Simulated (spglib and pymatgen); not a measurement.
Film: NbSi2, P6₂22 (No. 180), a = b = 4.8062 Å, c = 6.5864 Å, α = β = 90.00°, γ = 120.00°.

Substrate: MgO, Fm-3m (No. 225), a = b = c = 4.1940 Å, α = β = γ = 90.00°; face (111).

Q: Find a small coincidence cell for low-index faces of NbSi2 on MgO (111), and its misfit.

A: Several could match; the one computed here: lattice matching after Zur and McGill, cells up to 250 Å², about 3 % in length and 1 % in angle, strain as put on the film; geometry alone, chemistry at the interface ignored.

| film face | film meshes | substrate meshes | area (Å²) | side 1 (Å) | side 2 (Å) | angle (°) | strain 1 (%) | strain 2 (%) |
|---|---|---|---|---|---|---|---|---|
| (001) | 7 | 19 | 144.7 | 12.93 | 12.93 | 60.0 | +1.7 | +1.7 |
| (100) | none | – | – | – | – | – | – | – |
| (110) | none | – | – | – | – | – | – | – |
| (101) | 5 | 24 | 182.8 | 10.69 | 17.79 | 73.9 | +0.7 | -2.8 |

MgO: Structure: Materials Project mp-1265, relaxed with DFT.

The structure is the DFT-relaxed one (GGA, GGA+U or r2SCAN) of Materials Project entry mp-2478. Analysis: spglib and pymatgen, 0.01 Å.
